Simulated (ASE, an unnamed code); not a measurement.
A thermal frame of Be, cell Be96, held well above this temperature first [in the CHGNet run: it was liquid; mean temperature 1669 K (target 1680 K); density 1.71 g/cm³, volume +8 % from the start crystal's], from MD with the machine-learned potential CHGNet 0.3.0 in ASE at 1680 K. All values below come from PBE (plane waves, PAW; the unnamed code).

```
Quantity                                          Result
-----------------  -------------------------------------
plane-wave cutoff                                 420 eV
k-points                      one point, (1/4, 1/4, 1/4)
Fermi-Dirac width                               0.145 eV
spin               not polarised; no spin-orbit coupling
```

A check of the k-sampling: on the last frame of the same run a denser mesh moved the PBE forces by 0.067 eV/Å rms, the static pressure by -0.01 GPa and the free energy by -5 meV/atom.

```xyz
96
Lattice="9.3869 0.0000 0.0000 0.0000 8.1293 0.0000 0.0000 0.0000 11.0060" Properties=species:S:1:pos:R:3 pbc="T T T"
Be    -1.7984    -3.2520     3.6685
Be    -2.2579    -2.3338     1.7740
Be     2.4714     1.0367     3.7077
Be    -0.4994     6.4806    -0.1152
Be     1.4442    -0.7044     2.9488
Be     4.7035    -0.2962     4.2648
Be    -2.9285    -1.7010     3.8250
Be     7.4516     1.2192     3.0463
Be     4.9730     4.1738     9.3910
Be     0.8715     2.5060     4.0681
Be     3.1730     2.7772    13.5410
Be     1.5577     6.1469     7.4464
Be    -0.6647     4.3626     1.3960
Be    -1.5806     6.8514    -1.7816
Be    -2.5203     5.4727    -0.5455
Be     1.7860     7.4510    -0.3525
Be    -0.8588     3.4308    -0.6341
Be    -1.3421    -0.3715     1.8608
Be     0.4590     7.0433     5.4244
Be    -0.0180     4.4619     4.3422
Be    -1.4386     1.0043     8.3396
Be     0.5708     2.5254     9.1655
Be     1.2607     3.7331     7.4168
Be     3.4801     7.0551     8.5212
Be     6.2850     0.8814     0.5963
Be     4.8685     2.1605     0.1613
Be     0.4170    -0.4271     1.1794
Be     3.2433     4.7974    -2.6707
Be     5.4423     2.7406     5.8346
Be     0.3877     3.2113     6.0220
Be     3.3492     6.2024     6.5312
Be     2.6110     7.5666     4.9059
Be     4.6868     1.3845     9.1174
Be     1.8476     5.2071     5.2458
Be     2.9755     0.9419    11.7718
Be     4.0714     8.6871     7.4335
Be     4.6886     1.8530     4.1222
Be     3.0612     4.6203     1.2091
Be     4.2641     8.9822     2.0485
Be     1.3569     5.8288     1.0581
Be     3.4456     3.9921     6.4173
Be     1.7340     5.0590    -1.3173
Be     2.9713     3.5680     4.5695
Be     2.6256    10.2607     5.7021
Be     4.2013    10.7920     7.6248
Be    -0.1394     7.4001     7.4606
Be     2.4830    10.4567     7.7759
Be     4.0452    13.7291     4.6730
Be     5.3447    -5.5881     2.3643
Be     1.7620     0.9957    -1.5849
Be    10.8118     1.7569     2.0338
Be     3.3410     7.2141     1.6343
Be     8.8762     1.7487     1.2159
Be     2.1389     0.1084     7.1242
Be     5.8152     4.8947     5.2802
Be     4.8865     4.3535     3.3786
Be     6.8183     2.3798     9.4045
Be     5.5136     4.6920     7.3805
Be     6.5852     3.1639     7.5354
Be     8.3799     2.8224     2.9205
Be     1.2479     4.2200     2.3562
Be     3.9692     8.1314    -0.5087
Be     5.5418     7.2284     0.6149
Be     5.1043     4.3211     0.6940
Be     7.5340     5.9527     5.9976
Be     4.4457     8.8528     5.7614
Be     9.2349     5.9978     2.8139
Be     5.9484     8.0244     2.4689
Be     3.5321     5.9595    10.5380
Be     5.7359     7.0351     6.0012
Be     6.3790     8.8963     7.1900
Be     9.4098     5.2323     6.4770
Be    10.7019     3.6923     0.2301
Be     7.8443    -0.0939    -4.8101
Be     5.2477     6.2648    -1.8685
Be     6.4299    -0.0223    -1.3371
Be     8.3095    -0.6070     3.9071
Be     6.4197     0.5430     4.7936
Be     6.6221    -1.3642     7.6636
Be    10.3729     1.8583     0.0348
Be     8.6914     0.5542    10.3903
Be    10.0180    -1.1462     9.1365
Be     6.5912     3.1499     4.1813
Be     9.7025     1.3466     7.5114
Be     8.3536     3.0261    -2.8678
Be     7.1009     2.7315     0.8503
Be     5.0368     6.0228     2.2857
Be     9.3366     8.9825     3.4112
Be     7.8220     4.0228     5.8292
Be     2.7914     5.9832     2.9636
Be     7.9697     9.9484     5.8301
Be     6.2775     4.1234     2.2476
Be     7.0943     4.7572     8.4940
Be     9.8933     0.9444     5.5686
Be     9.2357     5.0256     8.4619
Be    12.1269     2.7424     9.6239
```

**Question.** Give the forces on all atoms (eV/Å), the static pressure (no kinetic part).

**Answer.** 
```
atom              Fx Fy Fz
----  --------------------
Be1    0.239 -0.022 -0.310
Be2    -0.163 1.561 -0.529
Be3     0.359 0.693 -0.268
Be4    -0.186 -1.207 0.745
Be5     -0.241 0.618 0.797
Be6   -0.510 -1.986 -2.639
Be7     -1.394 1.114 0.900
Be8   -1.492 -0.288 -0.609
Be9     0.759 -1.510 0.951
Be10    1.481 0.657 -0.424
Be11   0.378 -0.220 -0.321
Be12   -0.108 -1.135 0.457
Be13  -0.770 -0.020 -0.677
Be14   1.804 -0.846 -0.418
Be15   -0.088 -0.700 1.554
Be16    1.061 -0.233 0.899
Be17     0.088 0.437 0.022
Be18   -1.515 0.685 -0.441
Be19   0.357 -1.131 -0.204
Be20    1.029 -0.177 0.459
Be21    0.164 -1.252 0.582
Be22     0.749 0.804 0.623
Be23     1.134 2.997 3.165
Be24    -2.175 0.069 0.985
Be25     1.385 0.149 1.044
Be26   -0.816 0.923 -0.403
Be27     1.200 1.728 0.261
Be28    0.453 0.107 -0.395
Be29     0.097 0.227 0.298
Be30  -1.272 -2.007 -2.643
Be31     0.951 0.722 0.321
Be32    0.082 -1.220 0.403
Be33    -0.002 1.098 0.860
Be34     0.205 0.650 0.110
Be35   -3.138 1.893 -0.882
Be36   -0.309 -0.165 2.566
Be37   -0.770 0.237 -0.763
Be38    0.442 0.263 -0.051
Be39     0.741 0.421 0.558
Be40     0.299 0.030 0.277
Be41   -0.231 1.085 -0.514
Be42    -0.515 0.555 0.222
Be43    0.377 1.099 -2.944
Be44   -0.329 -1.582 1.380
Be45     3.799 0.823 0.131
Be46  -0.603 -0.761 -0.896
Be47  -2.526 -2.696 -0.196
Be48    -0.906 0.797 0.216
Be49   0.583 -1.018 -1.771
Be50   0.734 -2.211 -1.102
Be51   -0.489 -0.024 0.220
Be52   -0.006 0.170 -2.248
Be53   -0.967 -0.355 0.781
Be54  -0.963 -0.385 -0.405
Be55   0.970 -0.560 -0.337
Be56   -2.056 -1.410 1.229
Be57   -1.005 -0.482 1.906
Be58   -2.735 1.593 -1.019
Be59  -0.954 -2.588 -0.961
Be60     0.783 2.195 0.453
Be61    0.247 -0.642 1.368
Be62   0.942 -1.119 -0.841
Be63   0.182 -1.915 -0.485
Be64    0.071 0.826 -0.280
Be65    0.162 0.993 -0.951
Be66    0.422 0.619 -1.706
Be67   0.179 -0.124 -0.720
Be68    0.755 -1.007 0.815
Be69    0.933 -0.258 0.087
Be70   -1.282 0.271 -1.060
Be71   -3.078 1.145 -0.368
Be72   0.462 -0.762 -1.332
Be73    -0.362 0.942 0.866
Be74   0.399 -1.081 -0.544
Be75    0.851 -0.576 0.740
Be76   -1.166 1.054 -0.042
Be77   -1.391 -0.848 1.416
Be78   -0.032 0.883 -0.062
Be79     0.389 0.783 0.622
Be80   0.757 -2.211 -0.713
Be81    0.174 -0.337 0.112
Be82     0.147 0.236 0.487
Be83   0.037 -1.221 -0.761
Be84    1.212 1.043 -0.528
Be85    1.199 0.777 -0.509
Be86   -0.873 1.310 -0.180
Be87   -0.728 0.439 -0.090
Be88    1.749 0.696 -1.517
Be89   -0.830 -1.051 0.191
Be90   -0.084 -2.148 1.681
Be91    -0.773 1.552 0.409
Be92    3.366 0.691 -0.091
Be93     0.712 0.469 0.939
Be94   0.978 -0.005 -1.206
Be95    -0.051 0.556 1.429
Be96     0.854 1.809 1.821
```
* **static pressure (no kinetic part)**: 3.73 GPa
